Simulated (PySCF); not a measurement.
Gas-phase reaction: 2 CH2Cl2 + CCl4 = 4 Cl2 + C3H4 (allene)

Method: PySCF energies (xtb for GFN2) plus ideal-gas RRHO corrections (1 bar). The comparison is the NASA 1993 polynomial table, which mixes measured and estimated data. † marks an energy on the PBE0/def2-TZVP geometry and frequencies; other levels use their own. MP2 freezes the core. 6-31G* has spherical d functions here. All species are closed-shell singlets. B3LYP is the form with VWN-RPA correlation. MP2 isn't extrapolated to the basis-set limit; its ΔH°(298 K) is 582.5 kJ in def2-SVP and 548.1 kJ in def2-TZVPP. The harmonic model lacks anharmonicity and excited electronic states, which grow with temperature; levels with a mode under 35 cm⁻¹ are left out.

ΔH° and ΔS° at 298 K: table 477 kJ, 285 J/K; B3LYP/6-31G* 489 kJ, 285 J/K; GFN2-xTB 313 kJ, 278 J/K; M06-2X/def2-TZVP† 472 kJ, 284 J/K; MP2/def2-SVP† 583 kJ, 284 J/K.

With the heat capacities included, give log10 K at 500, 600, 1000, 1200, 1400 K for each.


| T (K) | table | B3LYP/6-31G* | GFN2-xTB | M06-2X/def2-TZVP† | MP2/def2-SVP† |
|---|---|---|---|---|---|
| 500 | -35.0 | -36.1 | -18.2 | -34.4 | -46.0 |
| 600 | -26.6 | -27.6 | -12.8 | -26.2 | -35.9 |
| 1000 | -10.1 | -10.7 | -2.0 | -9.8 | -15.6 |
| 1200 | -6.0 | -6.5 | 0.6 | -5.8 | -10.6 |
| 1400 | -3.0 | -3.5 | 2.5 | -2.9 | -7.1 |
Ten kJ in ΔG° is worth 1.04 decades in K at 500 K and 0.37 at 1400 K. Holding ΔH° and ΔS° at their 298 K values would give -2.9 (table), -3.3 (B3LYP/6-31G*), 2.8 (GFN2-xTB) at 1400 K.
